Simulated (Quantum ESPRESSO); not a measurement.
Quantum ESPRESSO 7.5, DFT, PBE, plane waves, PseudoDojo 0.5 standard norm-conserving PBE (local tails restored to the Coulomb form): diamond, atoms displaced (C64), 64 atoms. Basis and mesh were picked for this test and aren't claimed converged.

```yaml
cell: 7.13, 7.13, 7.13 Å; 90, 90, 90°
distance_to_the_nearest_atom: 1.43 to 1.56 Å
task: scf
k mesh: gamma
occupations: fixed
tprnfor: true
tstress: false
k-point pools (-nk): 1
diagonalization: david (default)
mixing_mode: plain (default)
mixing_beta: 0.7 (default)
mixing_ndim: 8 (default)
k-points computed (base settings): 1
bands (base settings): 128
electrons (base settings): 256
G-vectors of the density (base settings): 122921
FFT grid (base settings): 80×80×80
```

It runs on a single node (AMD EPYC (Zen 5), 96 cores on 1 socket, no SMT, 12 L3 cache groups; 94 cores' worth of CPU time may be used).

Each time is the median wall time of two to five repeats, run one at a time on the otherwise empty machine; start-up is included. Unless noted, each process is bound to its own block of adjacent cores. The times hold for this build (conda-forge: Open MPI 5.0, OpenMP, OpenBLAS 0.3.34 (pthreads), FFTW, ScaLAPACK, ELPA). Scratch files lie in a memory file system.

All on 16 ranks. Base settings, kept where nothing else is said: ecutwfc = 82 Ry, ecutrho = 328 Ry, conv_thr = 6.4e-08 Ry. The candidates, on 16 cores each, agree within 1.0 meV/atom in energy, 10 meV/Å in forces (largest component):
A. conv_thr = 6e-05 Ry
B. conv_thr = 6e-10 Ry
C. ecutrho = 492 Ry
D. ecutwfc = 102 Ry, ecutrho = 408 Ry
E. conv_thr = 6e-06 Ry
F. the base settings
G. conv_thr = 6e-12 Ry

**Question.** Which choice gives the shortest wall time?

**Answer.** A (conv_thr = 6e-05 Ry), 2.2 s. At the other end G takes 1.8× as long.

```tsv
candidate	wall time	repeats	SCF iterations
A	2.2 s	3 runs within 1 %	6
E	2.4 s	3 runs within 1 %	7
F	3.0 s	3 runs within 1 %	10
C	3.5 s	3 runs within 1 %	10
B	3.6 s	3 runs within 1 %	13
D	3.8 s	3 runs within 1 %	10
G	4.0 s	3 runs within 1 %	15
```

Launch, exit and the like take 0.56 s of the 2.2 s.
